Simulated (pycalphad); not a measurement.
Computed with pycalphad from the COST 507 light-alloy database (1999), at 1 atm. The data set is of 1999 and partly superseded. Diffusion is slow at the low end, where real alloys seldom reach equilibrium.

Molar enthalpy of Mg-34.87Cu (wt.%) in equilibrium (SER reference):

| T (K) | H (kJ/mol) | phases |
|---|---|---|
| 1050 | 26.59 | liquid |
| 1010 | 25.26 | liquid |
| 970 | 23.92 | liquid |
| 930 | 22.59 | liquid |
| 890 | 21.27 | liquid |
| 850 | 19.98 | liquid |
| 810 | 18.73 | liquid |
| 790 | 18.12 | liquid |
| 770 | 17.51 | liquid |
| 750 | 7.44 | CUMG2 + hcp |
| 730 | 6.85 | CUMG2 + hcp |
| 690 | 5.68 | CUMG2 + hcp |
| 650 | 4.54 | CUMG2 + hcp |
| 610 | 3.41 | CUMG2 + hcp |
| 570 | 2.29 | CUMG2 + hcp |
| 530 | 1.19 | CUMG2 + hcp |
| 490 | 0.11 | CUMG2 + hcp |
| 450 | -0.96 | CUMG2 + hcp |
| 410 | -2.01 | CUMG2 + hcp |
| 370 | -3.05 | CUMG2 + hcp |

Cooling from 770 K to 750 K, across the freezing range, releases 10.1 kJ/mol, or 325 J/g. The slope is 30 J/(mol K) in the liquid and 29 J/(mol K) just below the solidus, where it includes any heat of precipitation. Liquidus 768 K, solidus 760 K. Changes were sought between steps of 20 K, so a narrower field can be missed.

Database names, with the compositions (at.%) that they take in these runs: CUMG2: Mg 67 Cu 33.
